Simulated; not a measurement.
Input and output of a self-consistent single point for GaN (P6_3mc, 4 atoms in the cell) (unnamed code).

Computed with PBE (plane waves, PAW; the unnamed code).

The change in words: lattice scaled by 0.98. Reference geometry:
```xyz
4
Lattice="3.1204 0.0000 0.0000 -1.5602 2.7023 0.0000 0.0000 0.0000 5.0807" Properties=species:S:1:pos:R:3 pbc="T T T"
Ga     1.5602     0.9008     2.5357
Ga     0.0000     1.8015     5.0760
N      1.5602     0.9008     4.4503
N      0.0000     1.8015     1.9099
```

Reference input (self-consistent single point, DFT, PBE, plane waves, default PAW files): kpoints.mp_grid.grid = 10 10 5; hamiltonian.xc = pbe; hamiltonian.pseudopotentials = {kind: paw} (the program's default PAW files); scf.occupations.method = fixed. This run's input differs from it in these lines:

```diff
@@ -3,5 +3,5 @@
   lattice:
-    - [3.120368, 0.000000, 0.000000]
-    - [-1.560184, 2.702318, 0.000000]
-    - [0.000000, 0.000000, 5.080724]
+    - [3.057961, 0.000000, 0.000000]
+    - [-1.528980, 2.648272, 0.000000]
+    - [0.000000, 0.000000, 4.979110]
   atoms:
```

Log, with long lists cut:

```
SCF iter   1: F=—  HF=-8335.158410 eV  |F-HF|=—  |Δ(HF+E_count)|=         —  Δρ=9.82e-4  dr2=1.37e-4  ethr=1.77e-3  ⟨swp⟩=4.8  Hψ=3429  notcnv=0  defer=68
all-band conjugate gradients solve this SCF's bands
preconditioner: auto → none
SCF iter   2: F=—  HF=-8335.158870 eV  |F-HF|=—  |Δ(HF+E_count)|=   4.60e-4  Δρ=4.61e-4  dr2=2.62e-5  ethr=3.82e-7  ⟨swp⟩=2.7  Hψ=2255  notcnv=0  defer=84
SCF iter   3: F=—  HF=-8335.158947 eV  |F-HF|=—  |Δ(HF+E_count)|=   7.64e-5  Δρ=2.09e-4  dr2=7.35e-6  ethr=7.29e-8  ⟨swp⟩=2.0  Hψ=1706  notcnv=0  defer=13
SCF iter   4: F=—  HF=-8335.158971 eV  |F-HF|=—  |Δ(HF+E_count)|=   2.40e-5  Δρ=3.14e-5  dr2=2.37e-7  ethr=2.04e-8  ⟨swp⟩=2.0  Hψ=1680  notcnv=0  defer=79
iter 5 did not close the SCF: its close was put off for the readings that it lacked (scf_convergence_deferred on its scf_iter line)
SCF iter   5: F=-8335.158971 eV  HF=-8335.158971 eV  |F-HF|=2.62e-9  |Δ(HF+E_count)|=   2.03e-7  Δρ=9.50e-6  dr2=2.19e-8  ethr=6.58e-10  ⟨swp⟩=2.0  Hψ=1554  notcnv=0  defer=81
SCF iter   6: F=-8335.158971 eV  HF=-8335.158971 eV  |F-HF|=3.42e-10  |Δ(HF+E_count)|=   9.63e-9  Δρ=4.01e-6  dr2=3.56e-9  ethr=6.08e-11  ⟨swp⟩=4.1  Hψ=4246  notcnv=0
SCF 1 converged in 6 iterations: F = -8335.158971 eV  dr2 = 3.56e-9
Free energy (F): -8335.158971 eV
Internal energy: -8335.158971 eV  (E = F + TS)
E sigma→0 (E₀):  -8335.158971 eV
Fermi energy:    11.729739 eV
--- Forces (eV/Å), atoms counted from 1 ---
  atom   1  Ga    -0.00000000    -0.00000000     0.03608193
  atom   2  Ga     0.00000000     0.00000000     0.03608193
  atom   3  N     -0.00000000    -0.00000000    -0.03609655
  atom   4  N      0.00000000     0.00000000    -0.03609655
--- Stress (GPa, compression-positive) ---
       37.197046      -0.000000       0.000000
       -0.000000      37.197046      -0.000000
        0.000000      -0.000000      37.105447
  P = ⅓ Tr σ = 37.1665 GPa (371.665 kbar)
  The stress holds the Pulay correction. Without it, at fixed plane waves, as pw.x and ABINIT print it: P = 36.5990 GPa
```

The run converged in 6 iterations. Against the reference run the free energy rises by 110 meV/atom, the pressure goes from 19.75 to 37.17 GPa, the largest force goes from 0.020 to 0.036 eV/Å and the gap on the mesh goes from 2.333 to 2.734 eV.

The starting cell comes from a database of computed structures (which also holds hypothetical and non-ambient phases and stackings), without a prior relaxation at this level. Its lattice was rescaled by a random factor within 2.5 % of one. For this run, on top of that: lattice scaled by 0.98. With a pressure of about 37 GPa the cell is away from its equilibrium volume at this level. The unnamed code's pressure includes its estimate of the finite-basis (Pulay) stress. Without the estimate this run gives 36.60 GPa.

Keys are those of the unnamed code.
